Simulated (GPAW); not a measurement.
# Work function of Hf2NO2 MXene monolayer at several levels, part 3 of 3

Wanted: work functions and dipole of Hf2NO2 MXene monolayer, with the cost of each level.

GPAW 26.7.0; GPAW, PAW setups; layer in a repeated cell with vacuum, relaxation of atoms and in-plane cell (the session's first sound run).

So far, upper work function (eV): step 3 (plane waves, PBE) 4.66; step 6 (self-consistent run: xc = "revPBE") 4.50; step 7 (OptPBE vdW: xc = "optPBE-vdW", GPAW, PAW setups, GPAW) 4.88; step 8 (self-consistent run: xc = "vdW-DF2", GPAW, PAW setups, GPAW) 5.07; step 9 (real-space grid: mode = "fd", PBE, GPAW) 4.66.

## 10. Atomic orbitals: mode = "lcao" (continued)

Level of this step: GPAW, PAW setups; slab in vacuum (GPAW).

Table of electrostatic potential energy of an electron (without an applied field's), less the Fermi level, planar mean by z:

```
z (Å)  electrostatic potential energy of an electron (without an applied field's), less the Fermi level, planar mean (eV)
  0.0                                                                                                                4.91
  0.5                                                                                                                4.92
  1.0                                                                                                                4.92
  1.5                                                                                                                4.92
  2.0                                                                                                                4.92
  2.5                                                                                                                4.92
  3.0                                                                                                                4.92
  3.5                                                                                                                4.91
  4.0                                                                                                                4.91
  4.5                                                                                                                4.91
  5.0                                                                                                                4.89
  5.5                                                                                                                4.80
  6.0                                                                                                                4.21
  6.5                                                                                                               0.386
  7.0                                                                                                               -12.8
  7.5                                                                                                               -15.2
  8.0                                                                                                               -24.5
  8.5                                                                                                               -14.0
  9.0                                                                                                               -8.22
  9.5                                                                                                               -11.5
 10.0                                                                                                               -9.57
 10.5                                                                                                               -22.3
 11.0                                                                                                               -19.8
 11.5                                                                                                               -13.2
 12.0                                                                                                               -4.13
 12.5                                                                                                                3.45
 13.0                                                                                                                4.68
 13.5                                                                                                                4.86
 14.0                                                                                                                4.89
 14.5                                                                                                                4.90
 15.0                                                                                                                4.90
 15.5                                                                                                                4.91
 16.0                                                                                                                4.91
 16.5                                                                                                                4.91
 17.0                                                                                                                4.91
 17.5                                                                                                                4.91
 18.0                                                                                                                4.91
 18.5                                                                                                                4.91
```

The upper face's work function is 4.905 eV, against 4.655 eV in the first plane-wave PBE run at this geometry.

## 11. Cost and result by level

Times are for 1 thread of Intel Xeon Platinum 8375C at 2.90GHz (Ice Lake), shared host. The runs compared:

```
no.         run  upper work function (eV)  lower work function (eV)     time  memory (GiB)
  1          pw                     4.655                     4.665     47 s          0.24
  2         LDA                     5.100                     5.109     48 s          0.24
  3        RPBE                     4.478                     4.487     47 s          0.24
  4      revPBE                     4.495                     4.505     46 s          0.24
  5  optPBE vdW                     4.881                     4.891     61 s           0.4
  6     vdW DF2                     5.069                     5.079     58 s          0.41
  7          fd                     4.660                     4.670  2.1 min          0.58
  8        lcao                     4.905                     4.915  5.6 min          0.31
```

## 12. Side by side

Results and costs are gathered.

This step: comparison of work functions, dipole and cost (GPAW 26.7.0).

Ladder, by row:

```
      step  code  work function, upper (eV)  work function, lower (eV)  dipole (e Å)  wall time (s)  peak memory (GiB)  threads
        pw  GPAW                      4.655                      4.665       3.28e-4          47.02               0.24        1
       LDA  GPAW                        5.1                      5.109       3.28e-4          48.28               0.24        1
      RPBE  GPAW                      4.478                      4.487       3.27e-4          47.46               0.24        1
    revPBE  GPAW                      4.495                      4.505       3.28e-4          46.41               0.24        1
optPBE-vdW  GPAW                      4.881                      4.891       3.27e-4          61.21                0.4        1
   vdW-DF2  GPAW                      5.069                      5.079       3.27e-4          58.34               0.41        1
        fd  GPAW                       4.66                       4.67       4.76e-4            123               0.58        1
      lcao  GPAW                      4.905                      4.915       4.77e-4          337.9               0.31        1
```

## 13. A changed run

One more run, with changed settings.

This step: GPAW, PAW setups; slab in vacuum (GPAW 26.7.0).

run.py reads:

```python
import json
import numpy as np
from ase import Atoms
from gpaw import GPAW, PW

slab = Atoms(
    ['O', 'Hf', 'N', 'Hf', 'O'],
    positions=[
        [-0.00000, 1.84684, 7.00000],
        [1.59941, 0.92342, 8.00403],
        [-0.00000, 0.00000, 9.34762],
        [-0.00000, 1.84684, 10.69120],
        [1.59941, 0.92342, 11.69523]],
    cell=[[3.19882, 0.0, 0.0], [-1.59941, 2.77027, 0.0], [0.0, 0.0, 18.6952]],
    pbc=[True, True, False])

slab.calc = GPAW(mode=PW(500), xc='pbe96', kpts={'size': (12, 12, 1), 'gamma': True},
                 occupations={'name': 'fermi-dirac', 'width': 0.05}, nbands='160%',
                 convergence={'density': 1e-05}, maxiter=100,
                 poissonsolver={'dipolelayer': 'xy'},
                 symmetry={'tolerance': 1e-3}, txt='slab.txt')
result = {}
energy = slab.get_potential_energy()
fermi = slab.calc.get_fermi_level()
v = slab.calc.get_electrostatic_potential().mean((0, 1)) - fermi
n = slab.calc.get_pseudo_density().mean((0, 1))
L = slab.cell[2, 2]
z = np.arange(len(v)) * L / len(v)
low, high = slab.positions[:, 2].min(), slab.positions[:, 2].max()
below, above = np.interp([low - 4.8, high + 4.8], z, v)
slopes = [np.interp(x, z, np.gradient(v, z)) for x in (low - 4.8, high + 4.8)]
eps = np.array([[slab.calc.get_eigenvalues(k, s) for k in range(len(slab.calc.get_ibz_k_points()))]
                for s in range(slab.calc.get_number_of_spins())]) - fermi
top, bottom = eps[eps < 0].max(), eps[eps > 0].min()
dipole = slab.get_dipole_moment()[2]
print(f'energy {energy:.4f} eV, Fermi level {fermi:.4f} eV, dipole {dipole:.5f} e A')
print(f'potential 4.8 A off the faces, from the Fermi level: lower {below:.4f} eV, upper {above:.4f} eV')
print(f'slope of the potential there: lower {slopes[0]:.5f}, upper {slopes[1]:.5f} eV/A')
print(f'nearest levels on the mesh: {top:.4f} and {bottom:.4f} eV')
print('magnetic moment', round(slab.get_magnetic_moment(), 3))
result.update(energy=energy, fermi=fermi, dipole=dipole, below=below, above=above, slopes=slopes, edges=[top, bottom],
              z=z.tolist(), v=v.tolist(), n=n.tolist(), positions=slab.positions.tolist(),
              forces=slab.get_forces(apply_constraint=False).tolist(), moments=slab.get_magnetic_moments().tolist())
json.dump(result, open('result.json', 'w'))
```

Run with:

```console
> OMP_NUM_THREADS=1 OPENBLAS_NUM_THREADS=1 python run.py
```

The program printed:

```text
NameError: Unknown functional: pbe96.
```

Run time: 0.69 s. Hardware: 1 thread of Intel Xeon Platinum 8375C at 2.90GHz (Ice Lake), shared host; peak memory 0.1 GiB.

The run ended with an error.

The program's message: “NameError: Unknown functional: pbe96.”

The change that led to it: xc = "pbe96".

## 14. Results

| Property | Result |
| --- | --- |
| work function, upper and lower face | 4.655 and 4.665 eV |
| dipole along the normal | 3.3e-4 e Å, near the numerical noise |

With plane waves and PBE the work function is 4.66 eV on the upper face and 4.67 eV on the lower. Over the sound runs of the table the upper face's work function spans 4.478 (RPBE) to 5.100 eV (LDA). Atomic orbitals miss the plane-wave value by 0.25 eV, since they describe the tail of the density in the vacuum poorly. The small printed dipole stands for a step of -6.7 meV from the lower to the upper face, and the probes find -9.9 meV; values this small are near the numerical noise of both. The cell holds an odd number of electrons, so without spin polarisation it must come out metallic and without a moment, whatever its true state. The layer's cell and atoms come from the relaxation; spin-orbit coupling and temperature are left out.

[Logs are printed without paths, hosts, clocks, repeated set-up lines and the standing remarks that a program may print on its own settings, such as how far it seeks lower states.]

[Hosts, paths, dates, database ids (printed as entryN), source tags and the programs' standing remarks are cut or masked in the printed files.]
